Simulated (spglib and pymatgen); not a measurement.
```cif
data_BaCuFeO5Tm
_chemical_formula_sum 'Ba1 Tm1 Fe1 Cu1 O5'
_space_group_name_H-M_alt 'P4mm'
_space_group_IT_number 99
_space_group_name_Hall 'P 4 -2'
_cell_length_a 3.87545
_cell_length_b 3.87545
_cell_length_c 7.93669
_cell_angle_alpha 90.000
_cell_angle_beta 90.000
_cell_angle_gamma 90.000
loop_
_atom_site_label
_atom_site_type_symbol
_atom_site_symmetry_multiplicity
_atom_site_Wyckoff_symbol
_atom_site_fract_x
_atom_site_fract_y
_atom_site_fract_z
_atom_site_occupancy
Ba1 Ba 1 b 0.50000 0.50000 0.74654 1
Tm1 Tm 1 b 0.50000 0.50000 0.20962 1
Fe1 Fe 1 a 0.00000 0.00000 0.44792 1
Cu1 Cu 1 a 0.00000 0.00000 0.00097 1
O1 O 2 c 0.00000 0.50000 0.02461 1
O2 O 2 c 0.00000 0.50000 0.37492 1
O3 O 1 a 0.00000 0.00000 0.68387 1
```

Q: Treat the ions as point charges Ba +2, Tm +3, Fe +3, Cu +2, O -2: what are the Madelung potentials and the lattice sum per formula unit?

A: Ewald energy -251.78 eV per BaTmFeCuO5 (-24293 kJ/mol). Potentials: Ba (1b) -18.43 V, Tm (1b) -30.17 V, Fe (1a) -33.43 V, Cu (1a) -27.09 V, O (2c at 0.000, 0.500, 0.025) 20.46 V, O (2c at 0.000, 0.500, 0.375) 24.39 V, O (1a) 21.16 V (zero of potential: the cell average). This is the point-charge term alone, without repulsion, polarisation or covalency.

Coordinates from mp-1205946 of the Materials Project (computed, not measured). Analysis: spglib and pymatgen, 0.01 Å.
